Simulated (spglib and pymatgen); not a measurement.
Space group P6₃/mcm (No. 193); a = 8.681 Å, b = 8.681 Å, c = 5.875 Å, α = 90.00°, β = 90.00°, γ = 120.00°

```csv
atom,site,symmetry,x,y,z
Zr,4d,3.2,0.3333,0.6667,0.0000
Zr,6g,m2m,0.2575,0.2575,0.2500
Si,2b,-3.m,0.0000,0.0000,0.0000
Sn,6g,m2m,0.6051,0.6051,0.2500
```

Problem. Generate every atomic position in the conventional cell.

Solution. 18 atoms, in fractional coordinates:

| atom | x | y | z |
|---|---|---|---|
| Zr | 0.3333 | 0.6667 | 0.0000 |
| Zr | 0.3333 | 0.6667 | 0.5000 |
| Zr | 0.6667 | 0.3333 | 0.0000 |
| Zr | 0.6667 | 0.3333 | 0.5000 |
| Zr | 0.0000 | 0.2575 | 0.7500 |
| Zr | 0.0000 | 0.7425 | 0.2500 |
| Zr | 0.2575 | 0.0000 | 0.7500 |
| Zr | 0.2575 | 0.2575 | 0.2500 |
| Zr | 0.7425 | 0.0000 | 0.2500 |
| Zr | 0.7425 | 0.7425 | 0.7500 |
| Si | 0.0000 | 0.0000 | 0.0000 |
| Si | 0.0000 | 0.0000 | 0.5000 |
| Sn | 0.0000 | 0.3949 | 0.2500 |
| Sn | 0.0000 | 0.6051 | 0.7500 |
| Sn | 0.3949 | 0.0000 | 0.2500 |
| Sn | 0.3949 | 0.3949 | 0.7500 |
| Sn | 0.6051 | 0.0000 | 0.7500 |
| Sn | 0.6051 | 0.6051 | 0.2500 |

Structure: Materials Project mp-1106020, relaxed with DFT. (spglib and pymatgen; tolerance 0.01 Å.)
